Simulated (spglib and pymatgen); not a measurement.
# Si$_{2}$P$_{3}$RhO$_{13}$: a form to analyse

A powder of Si$_{2}$P$_{3}$RhO$_{13}$ is trigonal.

Simulated powder pattern, Cu Kα, λ = 1.54184 Å (kinematic, ideal powder, no thermal factors, no anomalous dispersion; the 18 strongest lines at most, above 1 %, up to 2θ = 90°):

| 2θ (°) | I/Imax (%) |
|---|---|
| 12.43 | 100 |
| 15.98 | 13 |
| 21.62 | 44 |
| 23.69 | 60 |
| 23.87 | 60 |
| 29.68 | 38 |
| 32.29 | 40 |
| 37.55 | 7.7 |
| 37.91 | 17 |
| 39.19 | 34 |
| 48.87 | 12 |
| 53.66 | 12 |
| 56.93 | 15 |
| 59.50 | 12 |
| 60.42 | 11 |
| 63.14 | 9.3 |
| 73.23 | 7.7 |
| 77.75 | 9.5 |

**Question.** What lattice and cell parameters give these lines?

**Answer.** Centring P, a = b = 8.2208 Å, c = 8.8421 Å, α = β = 90.00°, γ = 120.00°. Lines: 12.43° (1 0 -1 0), 15.98° (1 0 -1 1)+(0 1 -1 1), 21.62° (1 1 -2 0), 23.69° (0 1 -1 2)+(1 0 -1 2), 23.87° (1 1 -2 1), 29.68° (1 1 -2 2), 32.29° (2 0 -2 2)+(0 2 -2 2), 37.55° (1 1 -2 3), 37.91° (3 0 -3 0), 39.19° (2 1 -3 2)+(1 2 -3 2), 48.87° (2 2 -4 2), 53.66° (1 2 -3 4)+(2 1 -3 4), 56.93° (0 3 -3 4)+(3 0 -3 4), 59.50° (4 1 -5 0), 60.42° (2 3 -5 2)+(3 2 -5 2), 63.14° (3 1 -4 4)+(1 3 -4 4), 73.23° (2 1 -3 6)+(1 2 -3 6), 77.75° (1 5 -6 2)+(5 1 -6 2). The structure behind the pattern has space group P321 (No. 150); the lines alone need not fix it.

Structure: Materials Project mp-1219334, relaxed with DFT. Analysis: spglib and pymatgen, 0.01 Å.
